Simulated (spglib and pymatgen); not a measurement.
```cif
data_Al4Pt4Y4
_chemical_formula_sum 'Y4 Al4 Pt4'
_space_group_name_H-M_alt 'Pnma'
_space_group_IT_number 62
_space_group_name_Hall '-P 2ac 2n'
_cell_length_a 6.92693
_cell_length_b 4.41219
_cell_length_c 7.69670
_cell_angle_alpha 90.000
_cell_angle_beta 90.000
_cell_angle_gamma 90.000
loop_
_space_group_symop_operation_xyz
  'x, y, z'
  '-x, -y, -z'
  '-x+1/2, -y, z+1/2'
  'x+1/2, y, -z+1/2'
  'x+1/2, -y+1/2, -z+1/2'
  '-x+1/2, y+1/2, z+1/2'
  '-x, y+1/2, -z'
  'x, -y+1/2, z'
loop_
_atom_site_label
_atom_site_type_symbol
_atom_site_symmetry_multiplicity
_atom_site_Wyckoff_symbol
_atom_site_fract_x
_atom_site_fract_y
_atom_site_fract_z
_atom_site_occupancy
Y1 Y 4 c 0.02565 0.25000 0.68331 1
Al1 Al 4 c 0.14696 0.25000 0.06569 1
Pt1 Pt 4 c 0.27590 0.25000 0.38572 1
```

Task: What layers does a cut along (011) meet, and what is the surface unit cell?

Result: Surface mesh 6.927 Å × 8.872 Å, angle 90.0°, area 61.45 Å². The stacking repeats (up to a lateral shift) every 3.828 Å. Layers (atoms within 0.1 Å grouped), per mesh:

```json
[
 {"layer": "1", "height (Å)": "0.00", "atoms": "Pt2", "gap to next (Å)": "0.19"},
 {"layer": "2", "height (Å)": "0.19", "atoms": "Al2", "gap to next (Å)": "0.95"},
 {"layer": "3", "height (Å)": "1.14", "atoms": "Y2", "gap to next (Å)": "0.51"},
 {"layer": "4", "height (Å)": "1.65", "atoms": "Y2", "gap to next (Å)": "0.95"},
 {"layer": "5", "height (Å)": "2.60", "atoms": "Al2", "gap to next (Å)": "0.19"},
 {"layer": "6", "height (Å)": "2.79", "atoms": "Pt2", "gap to next (Å)": "1.04"}
]
```

Coordinates from mp-1095478 of the Materials Project (computed, not measured). Worked out with spglib and pymatgen to 0.01 Å.
